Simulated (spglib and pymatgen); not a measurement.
Space group P-1 (No. 2); a = 8.276 Å, b = 9.296 Å, c = 10.025 Å, α = 77.21°, β = 67.75°, γ = 69.26°

```tsv
atom	site	symmetry	x	y	z
Nb	2i	1	0.0134	0.7959	0.2722
Nb	2i	1	0.7582	0.2660	0.1722
Cl	2i	1	0.1579	0.5398	0.3127
Cl	2i	1	0.6318	0.5163	0.0985
Cl	2i	1	0.6446	0.2807	0.4159
Cl	2i	1	0.1201	0.1466	0.4940
Cl	2i	1	0.5339	0.1757	0.1645
Cl	2i	1	0.0387	0.2938	0.1407
Cl	2i	1	0.2410	0.2407	0.7452
Cl	2i	1	0.2669	0.8766	0.2255
F	2i	1	0.1163	0.7829	0.0465
F	2i	1	0.8954	0.0281	0.2030
```

Q: List the strongest reflections for Co Kα radiation (λ = 1.79026 Å).

A: Simulated powder pattern, Co Kα, λ = 1.79026 Å (kinematic, ideal powder, no thermal factors, no anomalous dispersion; the 30 strongest lines at most, above 1 %, up to 2θ = 90°):

| 2θ (°) | d (Å) | I/Imax (%) | hkl |
|---|---|---|---|
| 11.13 | 9.231 | 20 | (001) |
| 14.07 | 7.308 | 78 | (100) |
| 14.80 | 6.951 | 16 | (101) |
| 15.28 | 6.733 | 75 | (111) |
| 15.47 | 6.650 | 100 | (110) |
| 20.68 | 4.986 | 24 | (-1 0 1) |
| 21.89 | 4.715 | 31 | (112) |
| 22.15 | 4.659 | 46 | (1 -1 1) |
| 22.36 | 4.616 | 67 | (002) |
| 23.84 | 4.334 | 12 | (120) |
| 23.89 | 4.325 | 80 | (020) |
| 24.29 | 4.254 | 33 | (012) |
| 25.11 | 4.117 | 44 | (211) |
| 30.29 | 3.426 | 25 | (-1 0 2) |
| 31.40 | 3.308 | 23 | (113) |
| 32.58 | 3.192 | 53 | (1 -2 1) |
| 33.82 | 3.077 | 13 | (003) |
| 34.77 | 2.996 | 28 | (013) |
| 36.18 | 2.883 | 11 | (030) |
| 39.50 | 2.649 | 63 | (321) |
| 39.63 | 2.641 | 12 | (322) |
| 44.25 | 2.377 | 17 | (1 -3 1) |
| 46.06 | 2.288 | 28 | (014) |
| 51.52 | 2.060 | 12 | (0 -4 1) |
| 52.14 | 2.037 | 19 | (341)+(2 1 -3) |
| 54.30 | 1.962 | 11 | (432) |
| 55.26 | 1.930 | 17 | (402) |
| 56.83 | 1.881 | 15 | (1 -4 1) |
| 58.08 | 1.844 | 11 | (015) |
| 64.41 | 1.680 | 14 | (3 1 -3) |

Structure: Materials Project mp-707060, relaxed with DFT. Worked out with spglib and pymatgen to 0.01 Å.
